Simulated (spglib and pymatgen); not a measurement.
```cif
data_In3Pd3Sm3
_chemical_formula_sum 'Sm3 In3 Pd3'
_space_group_name_H-M_alt 'P-62m'
_space_group_IT_number 189
_space_group_name_Hall 'P -6 -2'
_cell_length_a 7.76630
_cell_length_b 7.76630
_cell_length_c 3.89488
_cell_angle_alpha 90.000
_cell_angle_beta 90.000
_cell_angle_gamma 120.000
loop_
_atom_site_label
_atom_site_type_symbol
_atom_site_symmetry_multiplicity
_atom_site_Wyckoff_symbol
_atom_site_fract_x
_atom_site_fract_y
_atom_site_fract_z
_atom_site_occupancy
Sm1 Sm 3 g 0.40951 0.40951 0.50000 1
In1 In 3 f 0.00000 0.25659 0.00000 1
Pd1 Pd 1 b 0.00000 0.00000 0.50000 1
Pd2 Pd 2 c 0.33333 0.66667 0.00000 1
```

**Question.** Compute the powder pattern for Co Kα radiation (λ = 1.79026 Å).

**Answer.** Simulated powder pattern, Co Kα, λ = 1.79026 Å (kinematic, ideal powder, no thermal factors, no anomalous dispersion; the 30 strongest lines at most, above 1 %, up to 2θ = 90°):

```
2θ (°)  d (Å)  I/Imax (%)         hkl
------  -----  ----------  ----------
26.65   3.883         1.1  (1 1 -2 0)
30.87   3.363         6.6  (2 0 -2 0)
37.99   2.750         100  (1 1 -2 1)
41.18   2.545          93  (2 0 -2 1)
41.23   2.542          51  (2 1 -3 0)
47.06   2.242          38  (3 0 -3 0)
49.73   2.129          23  (2 1 -3 1)
54.73   1.947          23      (0002)
54.91   1.942         3.8  (2 2 -4 0)
57.35   1.865          13  (3 1 -4 0)
62.01   1.738         3.1  (2 2 -4 1)
64.17   1.685         1.8  (2 0 -2 2)
64.29   1.682          16  (3 1 -4 1)
64.33   1.681         3.1  (4 0 -4 0)
70.76   1.546          21  (2 1 -3 2)
70.88   1.544         1.6  (4 0 -4 1)
70.92   1.543         2.7  (3 2 -5 0)
75.01   1.470          19  (3 0 -3 2)
75.16   1.468         5.1  (4 1 -5 0)
77.22   1.435          32  (3 2 -5 1)
81.24   1.375         2.5  (2 2 -4 2)
81.35   1.373         5.6  (4 1 -5 1)
83.29   1.347         9.5  (3 1 -4 2)
83.43   1.345         4.4  (5 0 -5 0)
87.51   1.294         3.5  (3 3 -6 0)
89.39   1.273         2.6  (4 0 -4 2)
89.50   1.271          10  (5 0 -5 1)
89.54   1.271         5.8  (4 2 -6 0)
```

The structure is the DFT-relaxed one (GGA, GGA+U or r2SCAN) of Materials Project entry mp-982004. Analysis: spglib and pymatgen, 0.01 Å.
